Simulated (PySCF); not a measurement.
Gas-phase reaction: 4 C3H6 (propylene) = 3 C4H8 (isobutene)

Computed with PySCF and rigid-rotor harmonic-oscillator thermochemistry at 1 bar. The comparison is the NASA 1993 polynomial table, which mixes measured and estimated data. † marks an energy on the PBE0/def2-TZVP geometry and frequencies; other levels use their own. 6-31G* has spherical d functions here. All species are closed-shell singlets.

HF/6-31G* gives ΔH°(298 K) = -111.3 kJ.

### Question
What does ωB97M-V/def2-TZVP† give, and where does the table lie?

### Answer
ωB97M-V/def2-TZVP†: -133.2 kJ. Table: -130.1 kJ.
